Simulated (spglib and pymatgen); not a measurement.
# RbBaTaS4 in Pnma

```cif
data_Ba4Rb4S16Ta4
_chemical_formula_sum 'Rb4 Ba4 Ta4 S16'
_space_group_name_H-M_alt 'Pnma'
_space_group_IT_number 62
_space_group_name_Hall '-P 2ac 2n'
_cell_length_a 9.46771
_cell_length_b 7.11535
_cell_length_c 12.64335
_cell_angle_alpha 90.000
_cell_angle_beta 90.000
_cell_angle_gamma 90.000
loop_
_atom_site_label
_atom_site_type_symbol
_atom_site_symmetry_multiplicity
_atom_site_Wyckoff_symbol
_atom_site_fract_x
_atom_site_fract_y
_atom_site_fract_z
_atom_site_occupancy
Rb1 Rb 4 c 0.13701 0.25000 0.41160 1
Ba1 Ba 4 c 0.02017 0.75000 0.17480 1
Ta1 Ta 4 c 0.23049 0.25000 0.07876 1
S1 S 4 c 0.19406 0.75000 0.40707 1
S2 S 4 c 0.48954 0.25000 0.41547 1
S3 S 8 d 0.18433 0.00830 0.66255 1
```

Question: What layers does a cut along (011) meet, and what is the surface unit cell?

Answer: Surface mesh 9.468 Å × 14.508 Å, angle 90.0°, area 137.36 Å². The stacking repeats (up to a lateral shift) every 6.201 Å. Layers (atoms within 0.1 Å grouped), per mesh:

```csv
layer,height (Å),atoms,gap to next (Å)
1,0.04,Rb2 S4 Ta2,1.10
2,1.13,S4,0.50
3,1.63,Ba2,0.93
4,2.56,Ba2,0.50
5,3.06,S4,1.10
6,4.16,Ta2 S4 Rb2,2.07
```

Structure: Materials Project mp-863024, relaxed with DFT. By spglib and pymatgen, symprec 0.01 Å.
